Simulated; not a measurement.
Job for the program: R-wB97M-V/def2-TZVPPD on CH2F2 (SMILES FCF) with ghost functions, monomers drawn apart or pushed together. Files ending in .json are basis or fitting sets from the Basis Set Exchange.

Input for the program:
```yaml
crystal:
  periodic: [false, false, false]
  atoms:
    - {symbol: F, position_ang: [0.52575932, 0.62472566, 2.63316836]}
    - {symbol: C, position_ang: [-0.50500897, 0.01257413, 3.28575858]}
    - {symbol: F, position_ang: [-0.17721845, -1.29685301, 3.46967366]}
    - {symbol: H, position_ang: [-1.39314809, 0.06620556, 2.65589922]}
    - {symbol: H, position_ang: [-0.62503279, 0.48427449, 4.26221047]}
basis:
  gaussian:
    orbitals: def2-TZVPPD.json
    ghost_atoms:
      - {symbol: P, position_ang: [-0.48406580, -0.46316759, 0.00167095]}
      - {symbol: H, position_ang: [0.54724184, -1.35074900, 0.39516458]}
      - {symbol: H, position_ang: [-0.61490436, -1.03029662, -1.29180492]}
      - {symbol: H, position_ang: [0.41494728, 0.54533969, -0.42539514]}
hamiltonian:
  xc: {name: wB97M-V}
scf: {lower_state_search: off}
```

The log:

```
WARN dft: RAYON_NUM_THREADS=1 ignored (pool sized by the plan → 1); use --threads N
Functional definition: wB97M-V
these checks for a lower state are left out or cut short: stability, starts, cluster_reference, orbital_swaps, neighbouring_geometries, increment
integrals: 0.22 GiB planned
1153 factors; their error is unknown
integrals: 0.25 GiB planned
341 factors; integrals over basis functions are off by at most 4.1e-5 eV
mean field: 1.65 GiB planned
mean field evaluation 1: about -6502.9349 eV, gradient 3.0e1 eV
mean field evaluation 2: about -6503.0221 eV, gradient 3.2e1 eV
mean field evaluation 4: about -6504.2124 eV, gradient 5.3e-1 eV
mean field evaluation 8: about -6504.2140 eV, gradient 4.3e-1 eV
mean field evaluation 16: about -6504.2142 eV, gradient 3.9e-6 eV
mean field -6504.21417852 eV, -239.0254623459 hartree, gradient 4.0e-6 eV, S^2 0.000000; 0 other end points of the search recorded, 0 dependent functions left out
reference -6504.21423362 eV, -239.0254643707 hartree; 13, 13 occupied and 237, 237 virtual orbitals, 1153 factors
Total energy: -6504.21423362 eV, -239.0254643707 hartree
Checks for a lower state left out: stability, starts, cluster_reference, orbital_swaps, neighbouring_geometries, increment
```

Self-consistency was reached.

Cost: around 8 core-seconds (rough).
